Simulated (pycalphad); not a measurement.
All values are pycalphad results on the COST 507 light-alloy database (1999) (1 atm), not direct measurements. No gas phase is included, though pure Mg would boil below 1650 K. The database dates from 1999; later assessments differ in places, in temperatures and in the compounds included. Diffusion is slow at the low end, where real alloys seldom reach equilibrium.

**Al-0.29Mn-1.19Mg (at.%): equilibrium cooling sequence**

| T (K) | phases above | phases below |
|---|---|---|
| 927.3 | LIQUID | FCC_A1 + LIQUID |
| 915.5 | FCC_A1 + LIQUID | FCC_A1 |
| 851.5 | FCC_A1 | AL6MN + FCC_A1 |
| 607.6 | AL6MN + FCC_A1 | AL12MN + AL6MN + FCC_A1 |
| 604.3 | AL12MN + AL6MN + FCC_A1 | AL12MN + FCC_A1 |
| 360.1 | AL12MN + FCC_A1 | AL12MN + ALMG_BETA + FCC_A1 |

Changes were sought between steps of 50 K, so a narrower field can be missed.

Database names, with the compositions (at.%) that they take in these runs: AL6MN: Al 86 Mn 14; AL12MN: Al 92 Mn 8; ALMG_BETA: Al 61 Mg 39. FCC_A1 is fcc.
